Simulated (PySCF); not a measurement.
Gas-phase reaction: AlCl3.H2O + 2 AlH3 + 2 H2O → 3 AlOCl + 6 H2

Computed with PySCF and rigid-rotor harmonic-oscillator thermochemistry at 1 bar. † marks an energy on the PBE0/def2-TZVP geometry and frequencies; other levels use their own. All species are closed-shell singlets. B3LYP is the form with VWN-RPA correlation. Adducts (AlCl3.H2O) have no counterpoise correction, and HF, PBE, BLYP, B3LYP and PBE0 lack dispersion. AlCl3.H2O, AlH3: computed as isolated molecules; such fragments, hydroxides, amides, oligomers or adducts are transient or little studied in the gas.

B3LYP/def2-TZVP† gives ΔH°(298 K) = 418 kJ.

What do PBE0/def2-SVP†, PBE0/def2-TZVP, ωB97X-V/def2-TZVP† give?

PBE0/def2-SVP†: 599 kJ; PBE0/def2-TZVP: 511 kJ; ωB97X-V/def2-TZVP†: 519 kJ. For scale, ΔH°(298 K) is 418 kJ at this level, 493 kJ at ωB97M-V/def2-TZVP†, and runs from 295 to 688 kJ over the 20 levels computed.
